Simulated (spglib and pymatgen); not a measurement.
## MnBiO3: a form to analyse

Space group P2₁/c (No. 14); a = 9.8166 Å, b = 5.5782 Å, c = 10.0222 Å, α = 90.00°, β = 111.39°, γ = 90.00°

```json
[
 {"atom": "Mn", "site": "2a", "symmetry": "-1", "x": "0.0000", "y": "0.0000", "z": "0.0000"},
 {"atom": "Mn", "site": "2d", "symmetry": "-1", "x": "0.5000", "y": "0.0000", "z": "0.5000"},
 {"atom": "Mn", "site": "4e", "symmetry": "1", "x": "0.2534", "y": "0.4760", "z": "0.2418"},
 {"atom": "Bi", "site": "4e", "symmetry": "1", "x": "0.3772", "y": "0.0215", "z": "0.1414"},
 {"atom": "Bi", "site": "4e", "symmetry": "1", "x": "0.1126", "y": "0.0310", "z": "0.3758"},
 {"atom": "O", "site": "4e", "symmetry": "1", "x": "0.3354", "y": "0.4390", "z": "0.0582"},
 {"atom": "O", "site": "4e", "symmetry": "1", "x": "0.1317", "y": "0.4361", "z": "0.3915"},
 {"atom": "O", "site": "4e", "symmetry": "1", "x": "0.1445", "y": "0.1730", "z": "0.1642"},
 {"atom": "O", "site": "4e", "symmetry": "1", "x": "0.1014", "y": "0.6690", "z": "0.1038"},
 {"atom": "O", "site": "4e", "symmetry": "1", "x": "0.6096", "y": "0.2366", "z": "0.1725"},
 {"atom": "O", "site": "4e", "symmetry": "1", "x": "0.4206", "y": "0.2469", "z": "0.3410"}
]
```

Primitive lattice vectors (Å):
```
 9.8166   0.0000   0.0000
 0.0000   5.5782   0.0000
-3.6556   0.0000   9.3317
```

### Question
Give the reciprocal lattice vectors (with 2π) and the volume of the Brillouin zone.

### Answer
rows in 1/Å:
```
0.6401  0.0000  0.2507
0.0000  1.1264  0.0000
0.0000  0.0000  0.6733
```

Zone volume 0.4854 Å⁻³.

### Question
How many irreducible k-points remain of a Γ-centred 6×8×6 mesh, with time reversal?

### Answer
100 of 288.

Structure: Materials Project mp-1194603, relaxed with DFT. By spglib and pymatgen, symprec 0.01 Å.
